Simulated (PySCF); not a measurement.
Gas-phase reaction: 3 GeF2 + 2 BrF = GeBr2 + 2 GeF4

Computed with PySCF (xtb for GFN2) and rigid-rotor harmonic-oscillator thermochemistry at 1 bar. † marks an energy on the PBE0/def2-TZVP geometry and frequencies; other levels use their own. CCSD(T) freezes the core. 6-31G* has spherical d functions here. All species are closed-shell singlets. B3LYP is the form with VWN-RPA correlation. Br, Ge: all electrons, no relativistic terms. CCSD(T) isn't extrapolated to the basis-set limit; its ΔH°(298 K) is -830.9 kJ in def2-SVP and -827.9 kJ in def2-TZVPP. The harmonic model lacks anharmonicity and excited electronic states, which grow with temperature; levels with a mode under 35 cm⁻¹ are left out. Soft modes under 120 cm⁻¹ make the harmonic entropy rough for GeBr2.

ΔH° and ΔS° at 298 K: B3LYP/6-31G* -715 kJ, -344 J/K; CCSD(T)/def2-SVP† -831 kJ, -345 J/K; GFN2-xTB -186 kJ, -331 J/K; HF/6-31G* -849 kJ, -350 J/K; HF/def2-TZVP† -868 kJ, -345 J/K.

Question: With the heat capacities included, give log10 K (1 bar) at 500, 1000, 1400, 2000, 2500 K from B3LYP/6-31G*, CCSD(T)/def2-SVP†, GFN2-xTB, HF/6-31G*, HF/def2-TZVP†.

Answer: 
| T (K) | B3LYP/6-31G* | CCSD(T)/def2-SVP† | GFN2-xTB | HF/6-31G* | HF/def2-TZVP† |
|---|---|---|---|---|---|
| 500 | 56.8 | 68.8 | 2.2 | 70.5 | 72.7 |
| 1000 | 19.8 | 25.8 | -7.1 | 26.5 | 27.7 |
| 1400 | 9.4 | 13.7 | -9.6 | 14.1 | 15.0 |
| 2000 | 1.7 | 4.7 | -11.3 | 4.9 | 5.6 |
| 2500 | -1.8 | 0.6 | -12.1 | 0.7 | 1.3 |
